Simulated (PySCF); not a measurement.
Gas-phase reaction: TiCl4 + 2 O = TiO2 + 4 Cl

Energies from PySCF, thermal terms from the rigid-rotor harmonic-oscillator model, ideal gas at 1 bar. Table values come from the NASA 1993 polynomials. † marks an energy on the PBE0/def2-TZVP geometry and frequencies; other levels use their own. 6-31G* has spherical d functions here. Open shells (unrestricted): O (multiplicity 3), Cl (multiplicity 2); the rest are closed-shell singlets. Spin-orbit splitting is ignored; it lowers the true energy and changes the entropy of O, Cl. B3LYP is the form with VWN-RPA correlation. The table's entry may be an old estimate for TiO2 (not checked at source).

| level | ΔH°(298 K), kJ |
|---|---|
| table | 444.6 |
| B3LYP/def2-TZVP† | [?] |
| HF/6-31G* | 605.9 |
| M06-2X/def2-TZVP† | [?] |
| PBE/def2-SVP | 417.6 |
| PBE/def2-TZVP† | 417.5 |
| PBE0/def2-TZVP | [?] |

### Question
Some entries are withheld; supply them.

### Answer

- B3LYP/def2-TZVP†, ΔH°(298 K), kJ: 434.9
- M06-2X/def2-TZVP†, ΔH°(298 K), kJ: 518.4
- PBE0/def2-TZVP, ΔH°(298 K), kJ: 490.5
